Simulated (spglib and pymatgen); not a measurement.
Space group I4/mmm (No. 139); a = b = 4.127 Å, c = 20.952 Å, α = β = γ = 90.00°

| atom | site | symmetry | x | y | z |
|---|---|---|---|---|---|
| Sr | 4e | 4mm | 0.0000 | 0.0000 | 0.3165 |
| Ti | 4c | mmm. | 0.0000 | 0.5000 | 0.0000 |
| Sb | 4e | 4mm | 0.0000 | 0.0000 | 0.0957 |
| O | 2b | 4/mmm | 0.0000 | 0.0000 | 0.5000 |
| F | 4d | -4m2 | 0.0000 | 0.5000 | 0.2500 |

Task: Generate every atomic position in the conventional cell.

Result: 18 atoms, in fractional coordinates:

```
atom       x       y       z
----  ------  ------  ------
Sr    0.0000  0.0000  0.3165
Sr    0.0000  0.0000  0.6835
Sr    0.5000  0.5000  0.1835
Sr    0.5000  0.5000  0.8165
Ti    0.0000  0.5000  0.0000
Ti    0.0000  0.5000  0.5000
Ti    0.5000  0.0000  0.0000
Ti    0.5000  0.0000  0.5000
Sb    0.0000  0.0000  0.0957
Sb    0.0000  0.0000  0.9043
Sb    0.5000  0.5000  0.4043
Sb    0.5000  0.5000  0.5957
O     0.0000  0.0000  0.5000
O     0.5000  0.5000  0.0000
F     0.0000  0.5000  0.2500
F     0.0000  0.5000  0.7500
F     0.5000  0.0000  0.2500
F     0.5000  0.0000  0.7500
```

Structure: Materials Project mp-1079717, relaxed with DFT. Analysis: spglib and pymatgen, 0.01 Å.
